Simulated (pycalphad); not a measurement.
Computed with pycalphad from the COST 507 light-alloy database (1999), at 1 atm. No gas phase is included, though pure Zn would boil below 1450 K. The database dates from 1999; later assessments differ in places, in temperatures and in the compounds included. Kinetics are ignored, which matters at the lower temperatures.

Problem. How does the equilibrium phase assembly of Cu-0.97Zn (at.%) change on cooling from 1450 K to 370 K?

Solution. 
```tsv
T (K)	phases above	phases below
1354.5	LIQUID	FCC_A1 + LIQUID
1353.1	FCC_A1 + LIQUID	FCC_A1
```
Changes were sought between steps of 40 K, so a narrower field can be missed.

FCC_A1 is fcc.
